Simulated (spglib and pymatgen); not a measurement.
**Sc$_{3}$Cd: a form to analyse**

Space group P6₃/mmc (No. 194); a = b = 6.382 Å, c = 5.232 Å, α = β = 90.00°, γ = 120.00°

```
atom  site  symmetry       x       y       z
----  ----  --------  ------  ------  ------
Sc      6h       mm2  0.1696  0.3393  0.2500
Cd      2d      -6m2  0.6667  0.3333  0.2500
```

Q: List the spots of the zero-order Laue zone for the beam along [210].

A: one of each Friedel pair, out to 0.99 1/Å (kinematic intensities, thin crystal, no double diffraction; above 0.5 % of the strongest):

```csv
hkl,g (1/Å),d (Å),I (%)
1 -2 0,0.313,3.191,1.3
002,0.382,2.616,100
1 -2 2,0.494,2.023,1.2
1 -2 -2,0.494,2.023,1.2
2 -4 0,0.627,1.595,38
2 -4 2,0.734,1.362,27
2 -4 -2,0.734,1.362,27
004,0.764,1.308,24
1 -2 4,0.826,1.210,0.6
1 -2 -4,0.826,1.210,0.6
2 -4 4,0.989,1.012,12
2 -4 -4,0.989,1.012,12
```

Coordinates from mp-972876 of the Materials Project (computed, not measured). Worked out with spglib and pymatgen to 0.01 Å.
